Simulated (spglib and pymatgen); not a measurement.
**Cs5SiAs3: a form to analyse**

The cell below is in an arbitrary setting: basis, origin, orientation and order of atoms are not standard.

```cif
data_As12Cs20Si4
_chemical_formula_sum 'As12 Cs20 Si4'
_space_group_name_H-M_alt 'P 1'
_space_group_IT_number 1
_cell_length_a 22.52531
_cell_length_b 17.15694
_cell_length_c 15.81074
_cell_angle_alpha 97.829
_cell_angle_beta 60.369
_cell_angle_gamma 40.388
loop_
_space_group_symop_operation_xyz
  'x, y, z'
loop_
_atom_site_label
_atom_site_type_symbol
_atom_site_fract_x
_atom_site_fract_y
_atom_site_fract_z
_atom_site_occupancy
As1 As 0.50420 0.73186 0.75225 1
As2 As 0.57090 0.76946 0.35655 1
As3 As 0.57420 0.00356 0.59395 1
As4 As 0.39820 0.85556 0.26995 1
As5 As 0.34290 0.49746 0.35655 1
As6 As 0.61820 0.11786 0.75225 1
As7 As 0.86480 0.21296 0.59395 1
As8 As 0.68880 0.06496 0.26995 1
As9 As 0.75880 0.33666 0.11165 1
As10 As 0.69210 0.29906 0.50735 1
As11 As 0.92010 0.57106 0.50735 1
As12 As 0.64480 0.95066 0.11165 1
Cs1 Cs 0.81520 0.53696 0.36835 1
Cs2 Cs 0.58510 0.42726 0.02855 1
Cs3 Cs 0.36440 0.59606 0.97665 1
Cs4 Cs 0.97920 0.73406 0.22945 1
Cs5 Cs 0.98470 0.52766 0.02855 1
Cs6 Cs 0.95380 0.91726 0.88725 1
Cs7 Cs 0.89820 0.81526 0.72965 1
Cs8 Cs 0.07500 0.77716 0.36835 1
Cs9 Cs 0.07420 0.04406 0.63445 1
Cs10 Cs 0.99360 0.12446 0.13425 1
Cs11 Cs 0.18880 0.02446 0.22945 1
Cs12 Cs 0.89860 0.47246 0.88725 1
Cs13 Cs 0.44780 0.53156 0.49555 1
Cs14 Cs 0.30920 0.15126 0.97665 1
Cs15 Cs 0.36480 0.25326 0.13425 1
Cs16 Cs 0.67790 0.64126 0.83535 1
Cs17 Cs 0.18800 0.29136 0.49555 1
Cs18 Cs 0.28380 0.33446 0.63445 1
Cs19 Cs 0.26940 0.94406 0.72965 1
Cs20 Cs 0.27830 0.54086 0.83535 1
Si1 Si 0.68740 0.41226 0.61585 1
Si2 Si 0.55520 0.17666 0.24805 1
Si3 Si 0.70780 0.89186 0.61585 1
Si4 Si 0.57560 0.65626 0.24805 1
```

Problem. Reduce this cell to its standard setting and name the space group.

Solution. Orthorhombic, point group mmm, Pearson symbol oP36; the primitive cell holds 36 atoms. Sites, in one of the equivalent choices of origin:

Space group Pnma (No. 62); a = 14.596 Å, b = 6.079 Å, c = 16.044 Å, α = β = γ = 90.00°

```
atom  site  symmetry       x       y       z
----  ----  --------  ------  ------  ------
Cs      4c       .m.  0.1452  0.7500  0.4525
Cs      4c       .m.  0.2776  0.2500  0.2053
Cs      4c       .m.  0.0644  0.2500  0.0477
Cs      4c       .m.  0.0502  0.2500  0.3466
Cs      4c       .m.  0.1201  0.2500  0.8136
Si      4c       .m.  0.2398  0.7500  0.0661
As      4c       .m.  0.1047  0.2500  0.5880
As      4c       .m.  0.1360  0.7500  0.1746
As      4c       .m.  0.3070  0.2500  0.4297
```

Coordinates from mp-616140 of the Materials Project (computed, not measured). Worked out with spglib and pymatgen to 0.01 Å.
